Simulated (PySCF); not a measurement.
Level of theory: TPSSh-D3(BJ)/def2-TZVP // PBE-D3(BJ)/def2-SVP (PySCF 2.14.0). Isolated molecules, 0 K electronic values unless said otherwise. 

Reference species: [W(Cl)6] (neutral, multiplicity 1).

- coordination number: 6
- HOMO: -8.52 eV

Changed species: [W(Cl)2(CH3)4] (4 of 6 Cl replaced by CH3; the reference has 0 of 6 Cl replaced by CH3).

Problem. What does the change do to the coordination number and HOMO?

Solution. the coordination number stays essentially unchanged; the HOMO increases by 1.31 eV, to -7.21 eV.
